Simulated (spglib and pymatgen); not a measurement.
Total pair distribution g(r) of the ideal crystal, all pairs weighted alike, broadened by a Gaussian of σ = 0.08 Å:

```
r (Å) | g(r)
      1.2 |  0.00
      1.3 | # 0.05
      1.4 | ######### 0.86
      1.5 | ############################## 3.00
      1.6 | ###################### 2.22
      1.7 | #### 0.35
      1.8 |  0.01
      1.9 |  0.00
      2.0 |  0.02
      2.1 | #### 0.38
      2.2 | ############## 1.40
      2.3 | ########### 1.08
      2.4 | ## 0.18
      2.5 |  0.01
      2.6 | ## 0.17
      2.7 | ############## 1.35
      2.8 | ############################# 2.92
      2.9 | ##################### 2.10
      3.0 | ########## 0.98
      3.1 | ######## 0.77
      3.2 | ### 0.30
      3.3 | # 0.07
      3.4 | ### 0.28
      3.5 | ########## 0.99
      3.6 | ################### 1.88
      3.7 | ################ 1.62
      3.8 | ########## 0.97
      3.9 | ### 0.34
      4.0 | ### 0.26
      4.1 | ###### 0.58
      4.2 | ######### 0.92
      4.3 | ############## 1.36
      4.4 | ################# 1.70
      4.5 | ############### 1.47
      4.6 | ############# 1.35
      4.7 | ############ 1.24
      4.8 | ########### 1.13
      4.9 | ############ 1.17
      5.0 | ########### 1.08
      5.1 | ########## 1.05
      5.2 | ############ 1.16
      5.3 | ############# 1.29
      5.4 | ######### 0.93
      5.5 | ########## 0.96
      5.6 | ######### 0.86
      5.7 | ####### 0.67
      5.8 | ###### 0.61
      5.9 | ####### 0.67
      6.0 | ####### 0.70
```

Question: Pick the candidate that matches the pair distribution.
(A) KSiH3, Pnma (No. 62), a = 8.7710 Å, b = 5.3013 Å, c = 6.8769 Å, α = β = γ = 90.00°
(B) K3SiF7, P4/mbm (No. 127), a = b = 7.6098 Å, c = 5.5061 Å, α = β = γ = 90.00°
(C) K2Si4O9, P-1 (No. 2), a = 4.9389 Å, b = 8.3464 Å, c = 12.1241 Å, α = 71.14°, β = 89.68°, γ = 89.08°
(D) K3AlH6, P2₁/c (No. 14), a = 5.9751 Å, b = 6.0124 Å, c = 10.3266 Å, α = γ = 90.00°, β = 124.79°

Answer: A, KSiH3, Pnma (No. 62), a = 8.7710 Å, b = 5.3013 Å, c = 6.8769 Å, α = β = γ = 90.00°

Other candidates: K3SiF7, DFT-relaxed, Materials Project mp-13859; K2Si4O9, DFT-relaxed, Materials Project mp-558603; K3AlH6, DFT-relaxed, Materials Project mp-24034.

Structure: Materials Project mp-28695, relaxed with DFT. Analysis: spglib and pymatgen, 0.01 Å.
